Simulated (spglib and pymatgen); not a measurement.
```cif
data_Dy3Gd3Ni6
_chemical_formula_sum 'Gd3 Dy3 Ni6'
_space_group_name_H-M_alt 'Pm'
_space_group_IT_number 6
_space_group_name_Hall 'P -2y'
_cell_length_a 5.40359
_cell_length_b 4.19461
_cell_length_c 10.59200
_cell_angle_alpha 90.000
_cell_angle_beta 97.000
_cell_angle_gamma 90.000
loop_
_atom_site_label
_atom_site_type_symbol
_atom_site_symmetry_multiplicity
_atom_site_Wyckoff_symbol
_atom_site_fract_x
_atom_site_fract_y
_atom_site_fract_z
_atom_site_occupancy
Gd1 Gd 1 a 0.41500 0.00000 0.21080 1
Gd2 Gd 1 b 0.74450 0.50000 0.45460 1
Gd3 Gd 1 a 0.25630 0.00000 0.54770 1
Dy1 Dy 1 b 0.89440 0.50000 0.11880 1
Dy2 Dy 1 a 0.10560 0.00000 0.87980 1
Dy3 Dy 1 b 0.58550 0.50000 0.78900 1
Ni1 Ni 1 b 0.38100 0.50000 0.02170 1
Ni2 Ni 1 a 0.62020 0.00000 0.97430 1
Ni3 Ni 1 b 0.20990 0.50000 0.35670 1
Ni4 Ni 1 a 0.78900 0.00000 0.64580 1
Ni5 Ni 1 b 0.05320 0.50000 0.69360 1
Ni6 Ni 1 a 0.94550 0.00000 0.30710 1
```

Q: What layers does a cut along (100) meet, and what is the surface unit cell?

A: Surface mesh 4.195 Å × 10.592 Å, angle 90.0°, area 44.43 Å². The stacking repeats (up to a lateral shift) every 5.363 Å. Layers (atoms within 0.1 Å grouped), per mesh:

```csv
layer,height (Å),atoms,gap to next (Å)
1,0.00,Dy,0.19
2,0.19,Ni,0.67
3,0.85,Gd,0.24
4,1.09,Ni,0.57
5,1.66,Dy,0.27
6,1.93,Ni,0.58
7,2.51,Ni,0.28
8,2.79,Dy,0.56
9,3.35,Ni,0.25
10,3.60,Gd,0.67
11,4.27,Ni,0.18
12,4.45,Gd,0.91
```

Coordinates from mp-1224783 of the Materials Project (computed, not measured). Worked out with spglib and pymatgen to 0.01 Å.
